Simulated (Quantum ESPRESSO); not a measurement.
Field gradients of K3BiF6 from the PAW reconstruction of the field gradient on a scalar-relativistic PBE ground state (a modified build of Quantum ESPRESSO, JTH datasets). The input of pw.x:

```
&CONTROL
  calculation = 'scf'
  prefix = 'x'
  pseudo_dir = './pseudo'
  outdir = './out'
  tprnfor = .true.
/
&SYSTEM
  ibrav = 0
  nat = 10
  ntyp = 3
  ecutwfc = 45
  ecutrho = 180
  occupations = 'fixed'
  nbnd = 46
/
&ELECTRONS
  conv_thr = 1e-11
/
ATOMIC_SPECIES
K 39.098 K.GGA_PBE-JTH.UPF
Bi 208.980 Bi.GGA_PBE-JTH.UPF
F 18.998 F.GGA_PBE-JTH.UPF
CELL_PARAMETERS angstrom
    0.000000000000     4.796460000000     4.796460000000
    4.796460000000     0.000000000000     4.796460000000
    4.796460000000     4.796460000000     0.000000000000
ATOMIC_POSITIONS crystal
K      0.750000000000     0.750000000000     0.750000000000
K      0.250000000000     0.250000000000     0.250000000000
K      0.500000000000     0.500000000000     0.500000000000
Bi     0.000000000000     0.000000000000     0.000000000000
F      0.763840000000     0.236160000000     0.236160000000
F      0.236160000000     0.763840000000     0.763840000000
F      0.236160000000     0.763840000000     0.236160000000
F      0.763840000000     0.236160000000     0.763840000000
F      0.236160000000     0.236160000000     0.763840000000
F      0.763840000000     0.763840000000     0.236160000000
K_POINTS automatic
4 4 4 0 0 0
```
The cell comes from the Materials Project (a computed structure). It is K3BiF6 in Fm-3m; whether this form has been observed was not checked. Stability against distortions was not tested.

Vzz is the sum of three terms, each taken along its main axis: the smooth valence density, the ions (nucleus and frozen core) with the augmentation charges of all other spheres, and the all-electron minus smooth density in the atom's own sphere. The split hangs on the datasets.  Cores are frozen. Against all-electron runs on small test molecules, this scheme's |Vzz| missed by −6 to +4 % (−29 % in KF) on F.

```tsv
site	smooth valence density	ions and other spheres	own sphere	Vzz (a.u.)
F (atoms 5, 6, 7, 8, 9, 10)	-0.205	0.280	…	…
```

Question: Fill in the missing entries.

Answer: 
- F (atoms 5, 6, 7, 8, 9, 10), own sphere: 0.279
- F (atoms 5, 6, 7, 8, 9, 10), Vzz (a.u.): 0.354
